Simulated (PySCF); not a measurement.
Gas-phase reaction: WF₆ + 2 H + O → WF₅OH + HF

Energies from PySCF (xtb for GFN2), thermal terms from the rigid-rotor harmonic-oscillator model, ideal gas at 1 bar. † marks an energy on the PBE0/def2-TZVP geometry and frequencies; other levels use their own. MP2 and CCSD(T) freeze the core. Open shells (unrestricted): H (multiplicity 2), O (multiplicity 3); the rest are closed-shell singlets. GFN2 has no spin-polarisation term. Spin-orbit splitting is ignored; it lowers the true energy and changes the entropy of O. W: scalar-relativistic def2 core potential, no spin-orbit coupling. WF₅OH: computed as isolated molecules; such fragments, hydroxides, amides, oligomers or adducts are transient or little studied in the gas. MP2 isn't extrapolated to the basis-set limit. CCSD(T) isn't extrapolated to the basis-set limit. Warning, large T1 diagnostic: WF₅OH, WF₆ (CCSD(T)/def2-SVP†). Warning, point group unlike the PBE0 one: WF₅OH (GFN2-xTB).

```json
[
 {"level": "CCSD(T)/def2-SVP†", "ΔH°(298 K), kJ": "-834"},
 {"level": "GFN2-xTB", "ΔH°(298 K), kJ": "___"},
 {"level": "HF/def2-TZVP†", "ΔH°(298 K), kJ": "___"},
 {"level": "M06-2X/def2-TZVP†", "ΔH°(298 K), kJ": "___"},
 {"level": "MP2/def2-SVP†", "ΔH°(298 K), kJ": "-844"},
 {"level": "PBE/def2-SVP", "ΔH°(298 K), kJ": "___"},
 {"level": "PBE0/def2-TZVP", "ΔH°(298 K), kJ": "-875"},
 {"level": "ωB97M-V/def2-TZVP†", "ΔH°(298 K), kJ": "-893"}
]
```

### Question
Fill in the missing entries.

### Answer

- GFN2-xTB, ΔH°(298 K), kJ: -1224
- HF/def2-TZVP†, ΔH°(298 K), kJ: -580
- M06-2X/def2-TZVP†, ΔH°(298 K), kJ: -901
- PBE/def2-SVP, ΔH°(298 K), kJ: -877
